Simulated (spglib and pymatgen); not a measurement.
**La3ZrSb5 structure problem**

La$_{3}$ZrSb$_{5}$: hexagonal, a = 9.7429 Å, b = 9.7429 Å, c = 6.3386 Å, α = 90.00°, β = 90.00°, γ = 120.00°.

Task: Compute d for (1 0 -1) and (1 -1 0) and their interplanar angle.

Result: d(1 0 -1) = 5.068 Å, d(1 -1 0) = 8.438 Å, angle between normals 72.5°; both lie in the zone [-1 -1 -1].

Task: Compute d for (1 -1 1) and (0 2 -1) and their interplanar angle.

Result: d(1 -1 1) = 5.068 Å, d(0 2 -1) = 3.512 Å, angle between normals 133.9°; both lie in the zone [-1 1 2].

Task: Give the spacings of the planes (-1 3 -1) and (2 -2 3) and the angle between them.

Result: d(-1 3 -1) = 2.849 Å, d(2 -2 3) = 1.889 Å, angle between normals 134.8°; both lie in the zone [7 1 -4].

The structure is the DFT-relaxed one (GGA, GGA+U or r2SCAN) of Materials Project entry mp-9435. (spglib and pymatgen; tolerance 0.01 Å.)
